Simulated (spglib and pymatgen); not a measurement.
Space group I4/mmm (No. 139); a = 3.973 Å, b = 3.973 Å, c = 10.507 Å, α = 90.00°, β = 90.00°, γ = 90.00°

```tsv
atom	site	symmetry	x	y	z
Eu	2a	4/mmm	0.0000	0.0000	0.0000
Co	4d	-4m2	0.0000	0.5000	0.2500
Ge	4e	4mm	0.0000	0.0000	0.3638
```

**Question.** Generate every atomic position in the conventional cell.

**Answer.** 10 atoms, in fractional coordinates:

```tsv
atom	x	y	z
Eu	0.0000	0.0000	0.0000
Eu	0.5000	0.5000	0.5000
Co	0.0000	0.5000	0.2500
Co	0.0000	0.5000	0.7500
Co	0.5000	0.0000	0.2500
Co	0.5000	0.0000	0.7500
Ge	0.0000	0.0000	0.3638
Ge	0.0000	0.0000	0.6362
Ge	0.5000	0.5000	0.1362
Ge	0.5000	0.5000	0.8638
```

Structure: Materials Project mp-1206612, relaxed with DFT. Analysis: spglib and pymatgen, 0.01 Å.
